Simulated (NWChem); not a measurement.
```
               SMILES   formula  geometry optimised at
-  ------------------  --------  ---------------------
A   [SiH2](O[SiH2]F)F  Si2H4OF2          PBE0/def2-SVP
B  O[Si@@H](F)[SiH2]F  Si2H4OF2          PBE0/def2-SVP
C       C1(/SCO1)=C/C    C4H6OS          PBE0/def2-SVP
D         O1CC(=C)SC1    C4H6OS          PBE0/def2-SVP
```

Question: Rank by solvation free energy in water, lowest first, as NWChem gives it at PBE0/def2-SVP with SMD on gas-phase geometries. Flexible species stand in one conformer each, which need not be the lowest.

Answer: B (-3.5 kcal/mol), D (-2.8 kcal/mol), C (-1.7 kcal/mol), A (1.1 kcal/mol)
